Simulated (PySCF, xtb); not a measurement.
GeH3O4, SMILES [O][Ge]([OH])([OH])[OH] (connectivity only; charge and spin as stated), charge -1, multiplicity 1.

GFN2-xTB run with xtb 6.7.1 at its own geometry gives an orbital gap of 6.96 eV.

The structure is a stationary point at B3LYP-D3(BJ)/def2-SVPD. The spin state was assumed, not searched. The isomer is the one that the SMILES or the coordinates give; other isomers of the formula were not compared. The values are those of a single conformer.

Q: What does PBE/def2-SVPD (PySCF) give? (An estimate is asked for; the answer gives what the named calculation found.)

A: gap 3.58 eV (levels -0.68 and 2.90 eV).
